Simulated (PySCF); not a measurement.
Gas-phase reaction: 2 SeO2 + CO ⇌ CSe2 + 5 O

Method: PySCF energies (xtb for GFN2) plus ideal-gas RRHO corrections (1 bar). † marks an energy on the PBE0/def2-TZVP geometry and frequencies; other levels use their own. CCSD(T) freezes the core. Open shells (unrestricted): O (multiplicity 3, electronic degeneracy 9); the rest are closed-shell singlets. GFN2 has no spin-polarisation term. Spin-orbit splitting is ignored; it lowers the true energy and changes the entropy of O. B3LYP is the form with VWN-RPA correlation. Se: all electrons, no relativistic terms. CCSD(T) isn't extrapolated to the basis-set limit; its ΔH°(298 K) is 1517.1 kJ in def2-SVP and 1714.4 kJ in def2-TZVPP. The harmonic model lacks anharmonicity and excited electronic states, which grow with temperature; levels with a mode under 35 cm⁻¹ are left out. Warning, large T1 diagnostic: SeO2 (CCSD(T)/def2-SVP†, CCSD(T)/def2-TZVPP†).

```
level                ΔE electronic, kJ  ΔH°(298 K), kJ  ΔS°(298 K), J/K  ΔG°(1600 K), kJ
-------------------  -----------------  --------------  ---------------  ---------------
B3LYP/def2-TZVP†                  1761            1745              349             1146
BLYP/def2-TZVP†                   1914            1898              349             1299
CCSD(T)/def2-SVP†                 1533            1517              349              918
CCSD(T)/def2-TZVPP†               1731            1714              349             1116
GFN2-xTB                          3439            3425              353             2823
PBE/def2-SVP                      1941            1927              347             1334
PBE0/def2-QZVP†                   1751            1734              349             1136
PBE0/def2-SVP†                    1648            1632              349             1033
PBE0/def2-TZVP                    1732            1716              349             1117
LDA/def2-TZVP†                    2364            2348              349             1749
ωB97M-V/def2-TZVP†                1800            1783              349             1185
```
ΔH° is lowest at CCSD(T)/def2-SVP† and highest at GFN2-xTB. No reference value is set beside these.
